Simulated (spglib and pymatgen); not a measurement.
Space group C222₁ (No. 20); a = 7.485 Å, b = 10.434 Å, c = 7.383 Å, α = β = γ = 90.00°

```csv
atom,site,symmetry,x,y,z
Ho,4a,2..,0.4649,0.0000,0.0000
Ho,8c,1,0.2675,0.2673,0.2405
Ta,4a,2..,0.9985,0.0000,0.0000
O,4b,.2.,0.0000,0.0703,0.7500
O,4b,.2.,0.0000,0.6396,0.2500
O,4b,.2.,0.0000,0.3709,0.2500
O,8c,1,0.2067,0.1230,0.0243
O,8c,1,0.1795,0.1289,0.4539
```

Problem. Generate every atomic position in the conventional cell.

Solution. 44 atoms, in fractional coordinates:

| atom | x | y | z |
|---|---|---|---|
| Ho | 0.0351 | 0.5000 | 0.5000 |
| Ho | 0.4649 | 0.0000 | 0.0000 |
| Ho | 0.5351 | 0.0000 | 0.5000 |
| Ho | 0.9649 | 0.5000 | 0.0000 |
| Ho | 0.2325 | 0.2327 | 0.7405 |
| Ho | 0.2325 | 0.7673 | 0.2595 |
| Ho | 0.2675 | 0.2673 | 0.2405 |
| Ho | 0.2675 | 0.7327 | 0.7595 |
| Ho | 0.7325 | 0.2673 | 0.2595 |
| Ho | 0.7325 | 0.7327 | 0.7405 |
| Ho | 0.7675 | 0.2327 | 0.7595 |
| Ho | 0.7675 | 0.7673 | 0.2405 |
| Ta | 0.0015 | 0.0000 | 0.5000 |
| Ta | 0.4985 | 0.5000 | 0.0000 |
| Ta | 0.5015 | 0.5000 | 0.5000 |
| Ta | 0.9985 | 0.0000 | 0.0000 |
| O | 0.0000 | 0.0703 | 0.7500 |
| O | 0.0000 | 0.9297 | 0.2500 |
| O | 0.5000 | 0.4297 | 0.2500 |
| O | 0.5000 | 0.5703 | 0.7500 |
| O | 0.0000 | 0.3604 | 0.7500 |
| O | 0.0000 | 0.6396 | 0.2500 |
| O | 0.5000 | 0.1396 | 0.2500 |
| O | 0.5000 | 0.8604 | 0.7500 |
| O | 0.0000 | 0.3709 | 0.2500 |
| O | 0.0000 | 0.6291 | 0.7500 |
| O | 0.5000 | 0.1291 | 0.7500 |
| O | 0.5000 | 0.8709 | 0.2500 |
| O | 0.2067 | 0.1230 | 0.0243 |
| O | 0.2067 | 0.8770 | 0.9757 |
| O | 0.2933 | 0.3770 | 0.5243 |
| O | 0.2933 | 0.6230 | 0.4757 |
| O | 0.7067 | 0.3770 | 0.9757 |
| O | 0.7067 | 0.6230 | 0.0243 |
| O | 0.7933 | 0.1230 | 0.4757 |
| O | 0.7933 | 0.8770 | 0.5243 |
| O | 0.1795 | 0.1289 | 0.4539 |
| O | 0.1795 | 0.8711 | 0.5461 |
| O | 0.3205 | 0.3711 | 0.9539 |
| O | 0.3205 | 0.6289 | 0.0461 |
| O | 0.6795 | 0.3711 | 0.5461 |
| O | 0.6795 | 0.6289 | 0.4539 |
| O | 0.8205 | 0.1289 | 0.0461 |
| O | 0.8205 | 0.8711 | 0.9539 |

The structure is the DFT-relaxed one (GGA, GGA+U or r2SCAN) of Materials Project entry mp-31416. Analysis: spglib and pymatgen, 0.01 Å.
